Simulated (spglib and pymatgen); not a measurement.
**HoCu₄Au: a form to analyse**

```
CELL_PARAMETERS angstrom
      0.00000     3.51622     3.51622
      3.51622     0.00000     3.51622
      3.51622     3.51622     0.00000
ATOMIC_POSITIONS crystal
  Ho 0.75000 0.75000 0.75000
  Cu 0.37422 0.87734 0.37422
  Cu 0.37422 0.37422 0.87734
  Cu 0.37422 0.37422 0.37422
  Cu 0.87734 0.37422 0.37422
  Au 0.00000 0.00000 0.00000
```

Task: Write the same structure as an XYZ file.

Result: 
```xyz
6
Lattice="0.0000 3.5162 3.5162 3.5162 0.0000 3.5162 3.5162 3.5162 0.0000" Properties=species:S:1:pos:R:3 pbc="T T T"
Ho     5.2743     5.2743     5.2743
Cu     4.4008     2.6317     4.4008
Cu     4.4008     4.4008     2.6317
Cu     2.6317     2.6317     2.6317
Cu     2.6317     4.4008     4.4008
Au     0.0000     0.0000     0.0000
```

The structure is the DFT-relaxed one (GGA, GGA+U or r2SCAN) of Materials Project entry mp-1024994. Worked out with spglib and pymatgen to 0.01 Å.
